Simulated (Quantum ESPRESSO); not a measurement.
Output of a Quantum ESPRESSO run (abridged):

```
     file Cd.pbe-dn-rrkjus_psl.0.3.1.UPF: wavefunction(s)  4D renormalized
     Message from routine setup:
     using ibrav=0 with symmetry is DISCOURAGED, use correct ibrav instead
     G-vector sticks info
     --------------------
     sticks:   dense  smooth     PW     G-vecs:    dense   smooth      PW
     Sum        1687     847    253                45911    16361    2733

     bravais-lattice index     =            0
     lattice parameter (alat)  =       8.2725  a.u.
     unit-cell volume          =     400.3099 (a.u.)^3
     number of atoms/cell      =            2
     number of atomic types    =            2
     number of electrons       =        18.00
     number of Kohn-Sham states=           11
     kinetic-energy cutoff     =      45.0000  Ry
     charge density cutoff     =     360.0000  Ry
     scf convergence threshold =      1.0E-10
     mixing beta               =       0.7000
     number of iterations used =            8  plain     mixing
     Exchange-correlation= SLA  PW   PBE  PBE
                           (   1   4   3   4   0   0   0)

     crystal axes: (cart. coord. in units of alat)
               a(1) = (   0.000000   0.707107   0.707107 )
               a(2) = (   0.707107   0.000000   0.707107 )
               a(3) = (   0.707107   0.707107   0.000000 )

     reciprocal axes: (cart. coord. in units 2 pi/alat)
               b(1) = ( -0.707107  0.707107  0.707107 )
               b(2) = (  0.707107 -0.707107  0.707107 )
               b(3) = (  0.707107  0.707107 -0.707107 )

     ./Cd.pbe-dn-rrkjus_psl.0.3.1.UPF
     Pseudo is Ultrasoft + core correction, Zval = 12.0
     Using radial grid of 1239 points,  6 beta functions with:
     Q(r) pseudized with 0 coefficients

     ./Se_pbe_v1.uspp.F.UPF
     Pseudo is Ultrasoft + core correction, Zval =  6.0
     Using radial grid of  877 points,  6 beta functions with:
     Q(r) pseudized with  8 coefficients,  rinner =    1.300   1.300   1.300
                                                       1.300   1.300

     atomic species   valence    mass     pseudopotential
     Cd               12.00   112.41400     Cd( 1.00)
     Se                6.00    78.97100     Se( 1.00)

     24 Sym. Ops. (no inversion) found

   Cartesian axes

     site n.     atom                  positions (alat units)
         1        Cd     tau(   1) = (   0.0000000   0.0000000   0.0000000  )
         2        Se     tau(   2) = (   1.0606602   1.0606602   1.0606602  )

     number of k points=    16
                       cart. coord. in units 2pi/alat
        k(    1) = (   0.0000000   0.0000000   0.0000000), wk =   0.0092593
        k(    2) = (   0.1178511   0.1178511  -0.1178511), wk =   0.0740741
        k(    3) = (   0.2357023   0.2357023  -0.2357023), wk =   0.0740741
   [... 13 lines left out ...]

     Dense  grid:    45911 G-vectors     FFT dimensions: (  50,  50,  50)

     Smooth grid:    16361 G-vectors     FFT dimensions: (  36,  36,  36)

     Initial potential from superposition of free atoms

     starting charge      17.9950, renormalised to      18.0000

     Self-consistent Calculation

     iteration #  1     ecut=    45.00 Ry     beta= 0.70
     Davidson diagonalization with overlap
     ethr =  1.00E-02,  avg # of iterations =  2.2

     Threshold (ethr) on eigenvalues was too large:
     Diagonalizing with lowered threshold

     Davidson diagonalization with overlap
     ethr =  3.58E-04,  avg # of iterations =  2.8

     total energy              =    -165.91598759 Ry
     estimated scf accuracy    <       0.06232670 Ry

     iteration #  2     ecut=    45.00 Ry     beta= 0.70
     Davidson diagonalization with overlap
     ethr =  3.46E-04,  avg # of iterations =  2.1

     total energy              =    -165.93313599 Ry
     estimated scf accuracy    <       0.01334911 Ry

     iteration #  3     ecut=    45.00 Ry     beta= 0.70
     Davidson diagonalization with overlap
     ethr =  7.42E-05,  avg # of iterations =  2.2

     total energy              =    -165.93591936 Ry
     estimated scf accuracy    <       0.00114068 Ry

   [... 6 blocks of this kind left out ...]

     iteration # 10     ecut=    45.00 Ry     beta= 0.70
     Davidson diagonalization with overlap
     ethr =  2.67E-11,  avg # of iterations =  1.2

     total energy              =    -165.93624788 Ry
     estimated scf accuracy    <          1.9E-09 Ry

     iteration # 11     ecut=    45.00 Ry     beta= 0.70
     Davidson diagonalization with overlap
     ethr =  1.08E-11,  avg # of iterations =  2.0

     End of self-consistent calculation

          k = 0.0000 0.0000 0.0000 (  2085 PWs)   bands (ev):

    -7.8065  -3.1631  -3.1631  -3.1631  -2.8349  -2.8349   4.5229   4.5229
     4.5229   4.9968  10.4351

          k = 0.1179 0.1179-0.1179 (  2022 PWs)   bands (ev):

    -7.7248  -3.1370  -3.1370  -3.0810  -2.8350  -2.8350   2.8771   4.3318
     4.3318   6.3028  10.1726

   [... 14 blocks of this kind left out ...]

     highest occupied, lowest unoccupied level (ev):     4.5229    4.9968

!    total energy              =    -165.93624789 Ry
     estimated scf accuracy    <          1.9E-11 Ry

     The total energy is the sum of the following terms:
     one-electron contribution =     -53.30535267 Ry
     hartree contribution      =      40.37893297 Ry
     xc contribution           =     -72.59725550 Ry
     ewald contribution        =     -80.41257270 Ry

     convergence has been achieved in  11 iterations

     Forces acting on atoms (cartesian axes, Ry/au):

     atom    1 type  1   force =     0.00000000    0.00000000    0.00000000
     atom    2 type  2   force =     0.00000000    0.00000000    0.00000000

     Total force =     0.000000     Total SCF correction =     0.000000

          total   stress  (Ry/bohr**3)                   (kbar)     P=       -4.68
  -0.00003179   0.00000000   0.00000000           -4.68        0.00        0.00
   0.00000000  -0.00003179   0.00000000            0.00       -4.68        0.00
   0.00000000   0.00000000  -0.00003179            0.00        0.00       -4.68

   JOB DONE.
```

Reconstruct the input of this run.

Other spellings and defaults could give the same log, and not every line can be read from it. The input that was run (DFT, PBE, plane waves, SSSP 1.1.2 efficiency (PBE) pseudopotentials):

```fortran
&control
  calculation = 'scf'
  prefix = 'CdSe'
  outdir = './out'
  pseudo_dir = './'
  tprnfor = .true.
  tstress = .true.
/
&system
  ibrav = 0
  nat = 2
  ntyp = 2
  ecutwfc = 45
  ecutrho = 360
  occupations = 'fixed'
  nbnd = 11
/
&electrons
  conv_thr = 1.0d-10
  mixing_beta = 0.7
/
ATOMIC_SPECIES
Cd   112.4140  Cd.pbe-dn-rrkjus_psl.0.3.1.UPF
Se    78.9710  Se_pbe_v1.uspp.F.UPF
CELL_PARAMETERS angstrom
   0.0000000000     3.0954460000     3.0954460000
   3.0954460000     0.0000000000     3.0954460000
   3.0954460000     3.0954460000     0.0000000000
ATOMIC_POSITIONS angstrom
Cd    0.0000000000    0.0000000000    0.0000000000
Se    4.6431690000    4.6431690000    4.6431690000
K_POINTS automatic
6 6 6  0 0 0
```

The starting cell comes from a database of computed structures (which also holds hypothetical and non-ambient phases and stackings), without a prior relaxation at this level. Its lattice was rescaled by a random factor within 2.5 % of one.
